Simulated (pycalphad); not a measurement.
# Effect of Sn content in Zn-Sn

All values are pycalphad results on the COST 507 light-alloy database (1999) (1 atm), not direct measurements. The data set is of 1999 and partly superseded. Amounts are mole fractions of atoms.

Question: One of these alloys has its liquidus at 409 °C, its solidus at 199 °C, and holds hcp (Zn) 0.98, bct (Sn) 0.02 at 197 °C. Which?
A. Zn-12.95Sn (at.%)
B. Zn-25.89Sn (at.%)
C. Zn-2.16Sn (at.%)
D. Zn-8.63Sn (at.%)

Answer: C, Zn-2.16Sn (at.%). The others: Zn-8.63Sn (at.%), liquidus 388, solidus 199; Zn-12.95Sn (at.%), liquidus 380, solidus 199; Zn-25.89Sn (at.%), liquidus 368, solidus 199
